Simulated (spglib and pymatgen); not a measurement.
```
CELL_PARAMETERS angstrom
     -3.55909     3.67171     3.65228
      3.55909    -3.67171     3.65228
      3.55909     3.67171    -3.65228
ATOMIC_POSITIONS crystal
  Bi 0.99349 0.74349 0.25000
  Bi 0.00651 0.25651 0.75000
  Bi 0.50000 0.00000 0.00000
  Bi 0.50000 0.50000 0.50000
  O  0.19318 0.70034 0.00716
  O  0.80682 0.29966 0.99284
  O  0.19318 0.18602 0.49284
  O  0.80682 0.81398 0.50716
  O  0.69881 0.25863 0.44018
  O  0.30119 0.74137 0.55982
  O  0.31845 0.25863 0.05982
  O  0.68155 0.74137 0.94018
```

Question: Compute the reciprocal basis b1, b2, b3 (a_i·b_j = 2π δ_ij).

Answer: rows in 1/Å:
```
0.0000  0.8556  0.8602
0.8827  0.0000  0.8602
0.8827  0.8556  0.0000
```

Zone volume 1.299 Å⁻³.

Question: Reduce the Γ-centred 5×5×5 Monkhorst–Pack mesh by symmetry and time reversal: how many points are left?

Answer: 27 of 125.

The structure is the DFT-relaxed one (GGA, GGA+U or r2SCAN) of Materials Project entry mp-1041597. By spglib and pymatgen, symprec 0.01 Å.
